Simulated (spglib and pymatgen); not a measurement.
Space group I4/mmm (No. 139); a = b = 7.2173 Å, c = 4.1249 Å, α = β = γ = 90.00°

```json
[
 {"atom": "Be", "site": "8f", "symmetry": "..2/m", "x": "0.2500", "y": "0.2500", "z": "0.2500"},
 {"atom": "Be", "site": "8i", "symmetry": "m2m.", "x": "0.0000", "y": "0.3483", "z": "0.0000"},
 {"atom": "Be", "site": "8j", "symmetry": "m2m.", "x": "0.0000", "y": "0.2146", "z": "0.5000"},
 {"atom": "Mn", "site": "2a", "symmetry": "4/mmm", "x": "0.0000", "y": "0.0000", "z": "0.0000"}
]
```

In the conventional cell, repeated periodically, the Be atom at (0.0000, 0.2146, 0.5000) of the first cell is removed; no atom relaxes.

### Question
What space group results, and how do the sites split?

### Answer
Orthorhombic, point group mm2 (order 4, from 16), Pearson symbol oP25. Geometry alone; nothing is said of energy. Sites in one of the equivalent settings:

Space group Pmm2 (No. 25); a = 4.1249 Å, b = 7.2173 Å, c = 7.2173 Å, α = 90.00°, β = 90.00°, γ = 90.00°

| atom | site | symmetry | x | y | z |
|---|---|---|---|---|---|
| Be | 4i | 1 | 0.7500 | 0.7500 | 0.7500 |
| Be | 1a | mm2 | 0.0000 | 0.0000 | 0.3483 |
| Be | 1a | mm2 | 0.0000 | 0.0000 | 0.6517 |
| Be | 2h | m.. | 0.5000 | 0.1517 | 0.5000 |
| Be | 1c | mm2 | 0.5000 | 0.0000 | 0.7854 |
| Be | 2g | m.. | 0.0000 | 0.2854 | 0.5000 |
| Mn | 1a | mm2 | 0.0000 | 0.0000 | 0.0000 |
| Be | 4i | 1 | 0.2500 | 0.2500 | 0.2500 |
| Be | 1d | mm2 | 0.5000 | 0.5000 | 0.8483 |
| Be | 1d | mm2 | 0.5000 | 0.5000 | 0.1517 |
| Be | 2g | m.. | 0.0000 | 0.3483 | 0.0000 |
| Be | 1b | mm2 | 0.0000 | 0.5000 | 0.2854 |
| Be | 1b | mm2 | 0.0000 | 0.5000 | 0.7146 |
| Be | 2h | m.. | 0.5000 | 0.2146 | 0.0000 |
| Mn | 1d | mm2 | 0.5000 | 0.5000 | 0.5000 |

Structure: Materials Project mp-1104792, relaxed with DFT. (spglib and pymatgen; tolerance 0.01 Å.)
